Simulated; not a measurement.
A self-consistent single point of RbBr (F-43m, 2 atoms in the cell) with the unnamed code.

Computed with HSE06, default PAW files made with PBE (plane waves; the unnamed code).

```xyz
2
Lattice="0.0000 3.7875 3.7875 3.7875 0.0000 3.7875 3.7875 3.7875 0.0000" Properties=species:S:1:pos:R:3 pbc="T T T"
Br     1.8938     1.8938     1.8938
Rb     0.0000     0.0000     0.0000
```

Reference input (self-consistent single point, DFT, LDA (PW92), plane waves, default PAW files made with PBE): basis.ecutwfc = 420 eV; kpoints.mp_grid.grid = 6 6 6; hamiltonian.xc = lda; hamiltonian.pseudopotentials = {kind: paw} (the program's default PAW files); scf.occupations.method = cold; scf.occupations.width = 0.1 eV. This run's input differs from it in these lines:

Input for the unnamed code:
```diff
@@ -12,5 +12,5 @@
 kpoints:
-  mp_grid: { grid: [6, 6, 6] }
+  mp_grid: { grid: [5, 5, 5] }
 hamiltonian:
-  xc: lda
+  xc: hse06
   pseudopotentials: { kind: paw }
```

Output, abridged:

```
   [... inner SCF lines left out ...]
SCF 1 stopped early in 2 iterations: F = -6053.856319 eV  dr2 = 1.01e-4
Functional: x = pbe(κ = 0.804, μ = 0.2195149727645171) + 0.25 (exact − pbe) at short range (hse, ω = 0.20786987370883472 Å⁻¹), c = pbe(β = 0.06672455060314922); HSE06 as pw.x's `hse` composes it (authors' and Libxc's form: `xc: wpbeh`)
Exchange kernel: α = 0.2500, screened, ω = 0.2079 Å⁻¹, Wigner–Seitz truncation, v(0) = 1046.8816 eV·Å³, q-mesh 5×5×5, nearest image of the exchange supercell L = 26.78 Å, pair-density grid 20×20×20, without the augmentation charges, whose exchange [...]
SCF 2 stopped early in 5 iterations: F = -6058.352847 eV  dr2 = 7.97e-7
hybrid outer 1: dexx = +2.211e-3 eV, tail = 8.16e-6 eV
Exchange kernel: α = 0.2500, screened, ω = 0.2079 Å⁻¹, Wigner–Seitz truncation, v(0) = 1046.8816 eV·Å³, q-mesh 5×5×5, nearest image of the exchange supercell L = 26.78 Å, pair-density grid 20×20×20, without the augmentation charges, whose exchange [...]
SCF 3 converged in 3 iterations: F = -6058.353088 eV  dr2 = 6.16e-9
hybrid outer 2: dexx = +1.045e-7 eV, tail = 1.54e-8 eV, Δε = 1.12e-3 eV (about 4.55e-5 eV left of the loop's levels)
hybrid SCF converged: 2 outer / 8 inner (+2 warm-up), last move |dexx| = 1.05e-7 eV, tail = 1.54e-8 eV
Stability not checked (fock_operator)
Free energy (F): -6058.353088 eV
Frozen-core exchange: fock
Internal energy: -6058.353088 eV  (E = F + TS)
E sigma→0 (E₀):  -6058.353088 eV
Fermi energy:    1.125683 eV
--- Forces (eV/Å), atoms counted from 1 ---
  atom   1  Br    -0.00000000     0.00000000    -0.00000000
  atom   2  Rb     0.00000000    -0.00000000    -0.00000000
--- Stress (GPa, compression-positive) ---
        0.718008      -0.000000      -0.000000
       -0.000000       0.718008       0.000000
       -0.000000       0.000000       0.718008
  P = ⅓ Tr σ = 0.7180 GPa (7.180 kbar)
  The stress holds the Pulay correction. Without it, at fixed plane waves, as pw.x and ABINIT print it: P = 0.6981 GPa
```

The run converged, with 10 iterations in all over 3 SCF loops. Against the reference run the pressure goes from -0.47 to 0.72 GPa and the gap on the mesh goes from 3.871 to 5.279 eV.

The starting cell was generated: these elements placed on a structure prototype, without a prior relaxation; it need not be a known phase or ordering of this composition. The unnamed code's pressure includes its estimate of the finite-basis (Pulay) stress.

Cost on one core of a shared machine: roughly 40 s.
